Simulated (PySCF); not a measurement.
Gas-phase reaction: 6 SiH3 ⇌ 2 SiH4 + i-Si4H10

Method: PySCF energies plus ideal-gas RRHO corrections (1 bar). † marks an energy on the PBE0/def2-TZVP geometry and frequencies; other levels use their own. 6-31G* has spherical d functions here. Open shells (unrestricted): SiH3 (multiplicity 2); the rest are closed-shell singlets. B3LYP is the form with VWN-RPA correlation.

B3LYP/def2-TZVP† gives ΔH°(298 K) = -899 kJ.

Problem. What do M06-2X/def2-TZVP†, B3LYP/6-31G*, r2SCAN/def2-TZVP† give?

Solution. M06-2X/def2-TZVP†: -921 kJ; B3LYP/6-31G*: -901 kJ; r2SCAN/def2-TZVP†: -901 kJ. For scale, ΔH°(298 K) is -899 kJ at this level, -988 kJ at ωB97M-V/def2-TZVP†, and runs from -1059 to -689 kJ over the 17 levels computed.
